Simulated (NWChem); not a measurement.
# C₃H₃F₃; SMILES F/C=C\C(F)F

```xyz
9

F      0.6805     2.1075     0.0000
C     -0.5661     1.6006     0.0000
C     -0.8043     0.2943     0.0000
C      0.2675    -0.7425     0.0000
F      0.1317    -1.5487     1.1008
F      0.1317    -1.5487    -1.1008
H     -1.3245     2.3772     0.0000
H     -1.8308    -0.0573     0.0000
H      1.2778    -0.3257     0.0000
```
Atoms are numbered in this order, from 1.

All runs: NWChem. Pople sets run with spherical d functions. Medium grid unless said otherwise, to which SCAN and Minnesota functionals are sensitive. Geometry: optimised at B3LYP/6-31G* (spherical d). Hybrids' shares of exact exchange are those that their runs print; pure functionals count as 0. The functionals differ in more than this share.

```csv
row,share of exact exchange,orbital gap (eV)
PBE/6-31G*,0.00,5.50
RPBE/6-31G*,0.00,5.53
B3LYP/6-31G*,0.20,7.41
BHandHLYP/6-31G*,0.50,10.29
M06-2X/6-31G*,0.54,10.24
Hartree-Fock/6-31G*,1.00,withheld
```

### Question
Fit a straight line of the last column on the one before it, predict the withheld value, and compare with the run.

### Answer

1. Means of the 5 shown rows: x = 0.248, y = 7.794. Slope Σ(x − x̄)(y − ȳ)/Σ(x − x̄)² = 2.492/0.2741 = 9.092; intercept 5.539.
2. The shown rows scatter about the line by 0.134 (root mean square); the largest residual is -0.21, at M06-2X/6-31G*.
3. At x = 1.00 (Hartree-Fock/6-31G*; beyond the shown range) the line gives 14.63.
4. The run gives 15.07, +0.44 from the line, 3.3 times the scatter.
